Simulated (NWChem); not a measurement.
Isomers of C2H4F2Si, each optimised at B3LYP/6-31G* with NWChem, gas phase unless a solvent is named. Flexible species stand in one conformer each, which need not be the lowest. Pople sets run with spherical d functions. Relative energies count from the lowest isomer at each level and are electronic, without zero-point energy, on those geometries.

A: F/C=C(/F)[SiH3]
B: FC(F)=C[SiH3]
C: C=C[SiH](F)F
D: C=C([SiH2]F)F

```csv
quantity,A,B,C,D
"relative energy, PBE/def2-TZVP (kcal/mol)",100.1,87.5,0.0,50.8
"relative energy, r2SCAN/def2-TZVP (kcal/mol)",107.4,93.1,0.0,54.6
"highest harmonic frequency (cm⁻¹), B3LYP/6-31G*",3225,3214,3232,3274
"SMD solvation free energy in water, B3LYP/6-31G* (kcal/mol)",2.8,3.6,1.0,2.2
```
